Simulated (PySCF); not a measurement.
Gas-phase reaction: Cl + 3 GeHF3 + 3 GeF2 → GeH3Cl + 5 GeF3

Energies from PySCF, thermal terms from the rigid-rotor harmonic-oscillator model, ideal gas at 1 bar. † marks an energy on the PBE0/def2-TZVP geometry and frequencies; other levels use their own. 6-31G* has spherical d functions here. Open shells (unrestricted): Cl (multiplicity 2), GeF3 (multiplicity 2); the rest are closed-shell singlets. Spin-orbit splitting is ignored; it lowers the true energy and changes the entropy of Cl. B3LYP is the form with VWN-RPA correlation. Ge: all electrons, no relativistic terms. GeHF3, GeF3: computed as isolated molecules; such fragments, hydroxides, amides, oligomers or adducts are transient or little studied in the gas.

HF/def2-TZVP† gives ΔH°(298 K) = 254 kJ.

Question: What do B3LYP/def2-TZVP†, HF/6-31G*, B3LYP/6-31G* give?

Answer: B3LYP/def2-TZVP†: 347 kJ; HF/6-31G*: 274 kJ; B3LYP/6-31G*: 343 kJ. For scale, ΔH°(298 K) is 254 kJ at this level, 339 kJ at ωB97M-V/def2-TZVP†, and runs from 247 to 478 kJ over the 20 levels computed.
